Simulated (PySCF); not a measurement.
Gas-phase reaction: 2 Ga(CH₃)₃ + 2 Ga₂H₆ + 3 CH₂NH ⇌ 3 Ga(CH₃)₃.NH₃ + 3 GaH

Method: PySCF energies plus ideal-gas RRHO corrections (1 bar). † marks an energy on the PBE0/def2-TZVP geometry and frequencies; other levels use their own. MP2 freezes the core. 6-31G* has spherical d functions here. All species are closed-shell singlets. B3LYP is the form with VWN-RPA correlation. Ga: all electrons, no relativistic terms. Adducts (Ga(CH₃)₃.NH₃) have no counterpoise correction, and HF, PBE, BLYP, B3LYP and PBE0 lack dispersion. Ga₂H₆, CH₂NH, GaH: computed as isolated molecules; such fragments, hydroxides, amides, oligomers or adducts are transient or little studied in the gas. MP2 isn't extrapolated to the basis-set limit.

```tsv
level	ΔH°(298 K), kJ
B3LYP/def2-TZVP†	…
HF/6-31G*	…
M06-2X/def2-TZVP†	-352
MP2/def2-SVP†	-303
ωB97X-V/def2-TZVP†	-281
```

Problem. Some entries are withheld; supply them.

Solution. 
- B3LYP/def2-TZVP†, ΔH°(298 K), kJ: -294
- HF/6-31G*, ΔH°(298 K), kJ: -299
